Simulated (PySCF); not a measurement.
Gas-phase reaction: 2 GaCl2 + 2 HOCl → 2 GaHCl2 + O2 + 2 Cl

Computed with PySCF and rigid-rotor harmonic-oscillator thermochemistry at 1 bar. † marks an energy on the PBE0/def2-TZVP geometry and frequencies; other levels use their own. MP2 freezes the core. 6-31G* has spherical d functions here. Open shells (unrestricted): GaCl2 (multiplicity 2), O2 (multiplicity 3), Cl (multiplicity 2, electronic degeneracy 6); the rest are closed-shell singlets. Spin-orbit splitting is ignored; it lowers the true energy and changes the entropy of Cl. B3LYP is the form with VWN-RPA correlation. Ga: all electrons, no relativistic terms. GaCl2, GaHCl2: computed as isolated molecules; such fragments, hydroxides, amides, oligomers or adducts are transient or little studied in the gas. MP2 isn't extrapolated to the basis-set limit; its ΔH°(298 K) is 49.4 kJ in def2-SVP and 161.9 kJ in def2-TZVPP. The harmonic model lacks anharmonicity and excited electronic states, which grow with temperature; levels with a mode under 35 cm⁻¹ are left out. Soft modes under 120 cm⁻¹ make the harmonic entropy rough for GaCl2.

| level | ΔE electronic, kJ | ΔH°(298 K), kJ | ΔS°(298 K), J/K | ΔG°(600 K), kJ |
|---|---|---|---|---|
| B3LYP/6-31G* | 132 | 114 | 62 | 75 |
| HF/6-31G* | -63 | -85 | 65 | -126 |
| HF/def2-TZVP† | -19 | -38 | 64 | -79 |
| M06-2X/def2-TZVP† | 209 | 190 | 64 | 149 |
| MP2/def2-SVP† | 69 | 49 | 64 | 9 |
| MP2/def2-TZVPP† | 181 | 162 | 64 | 121 |
| PBE/def2-TZVP† | 219 | 200 | 64 | 159 |
| PBE0/def2-QZVP† | 193 | 173 | 64 | 133 |
| PBE0/def2-TZVP | 180 | 161 | 64 | 121 |
| LDA/def2-TZVP† | 301 | 281 | 64 | 241 |
ΔH° is lowest at HF/6-31G* and highest at LDA/def2-TZVP†. No reference value is set beside these.
